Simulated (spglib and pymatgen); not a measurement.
## Ba2ErSbO6 in Fm-3m

```cif
data_Ba8Er4O24Sb4
_chemical_formula_sum 'Ba8 Er4 Sb4 O24'
_space_group_name_H-M_alt 'Fm-3m'
_space_group_IT_number 225
_space_group_name_Hall '-F 4 2 3'
_cell_length_a 8.48530
_cell_length_b 8.48530
_cell_length_c 8.48530
_cell_angle_alpha 90.000
_cell_angle_beta 90.000
_cell_angle_gamma 90.000
loop_
_atom_site_label
_atom_site_type_symbol
_atom_site_symmetry_multiplicity
_atom_site_Wyckoff_symbol
_atom_site_fract_x
_atom_site_fract_y
_atom_site_fract_z
_atom_site_occupancy
Ba1 Ba 8 c 0.25000 0.25000 0.25000 1
Er1 Er 4 a 0.00000 0.00000 0.00000 1
Sb1 Sb 4 b 0.50000 0.50000 0.50000 1
O1 O 24 e 0.00000 0.00000 0.26202 1
```

What layers does a cut along (111) meet, and what is the surface unit cell?

Surface mesh 6.000 Å × 6.000 Å, angle 120.0°, area 31.18 Å². The stacking repeats (up to a lateral shift) every 4.899 Å. Layers (atoms within 0.1 Å grouped), per mesh:

```
layer  height (Å)  atoms  formal charge  gap to next (Å)
-----  ----------  -----  -------------  ---------------
1            0.04  Ba O3             -4             1.18
2            1.22     Sb             +5             1.18
3            2.41  O3 Ba             -4             1.27
4            3.67     Er             +3             1.27
```

With formal charges Ba +2, Er +3, Sb +5, O -2: every repeat unit of whole layers carries a dipole, Tasker type III (polar); the ideal cut needs charge compensation.

Structure: Materials Project mp-6231, relaxed with DFT. Worked out with spglib and pymatgen to 0.01 Å.
